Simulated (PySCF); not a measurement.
Gas-phase reaction: 4 WF5OH + O2 = 4 WOF4 + 2 H2O + 2 F2

Computed with PySCF and rigid-rotor harmonic-oscillator thermochemistry at 1 bar. † marks an energy on the PBE0/def2-TZVP geometry and frequencies. CCSD(T) freezes the core. Open shells (unrestricted): O2 (multiplicity 3); the rest are closed-shell singlets. B3LYP is the form with VWN-RPA correlation. W: scalar-relativistic def2 core potential, no spin-orbit coupling. WF5OH: computed as isolated molecules; such fragments, hydroxides, amides, oligomers or adducts are transient or little studied in the gas. CCSD(T) isn't extrapolated to the basis-set limit. The harmonic model lacks anharmonicity and excited electronic states, which grow with temperature; levels with a mode under 35 cm⁻¹ are left out. Soft modes under 120 cm⁻¹ make the harmonic entropy rough for WF5OH, WOF4. Warning, large T1 diagnostic: WF5OH, WOF4 (CCSD(T)/def2-SVP†).

ΔH° and ΔS° at 298 K: B3LYP/def2-TZVP† 761 kJ, 354 J/K; BLYP/def2-TZVP† 709 kJ, 354 J/K; CCSD(T)/def2-SVP† 721 kJ, 354 J/K; HF/def2-TZVP† 897 kJ, 354 J/K.

Q: With the heat capacities included, give log10 K (1 bar) at 600, 1000, 1200, 1400, 2000 K from B3LYP/def2-TZVP†, BLYP/def2-TZVP†, CCSD(T)/def2-SVP†, HF/def2-TZVP†.

A: 
| T (K) | B3LYP/def2-TZVP† | BLYP/def2-TZVP† | CCSD(T)/def2-SVP† | HF/def2-TZVP† |
|---|---|---|---|---|
| 600 | -48.3 | -43.7 | -44.8 | -60.1 |
| 1000 | -22.6 | -19.9 | -20.5 | -29.7 |
| 1200 | -16.3 | -14.0 | -14.6 | -22.2 |
| 1400 | -11.9 | -9.9 | -10.4 | -16.9 |
| 2000 | -4.1 | -2.8 | -3.1 | -7.7 |
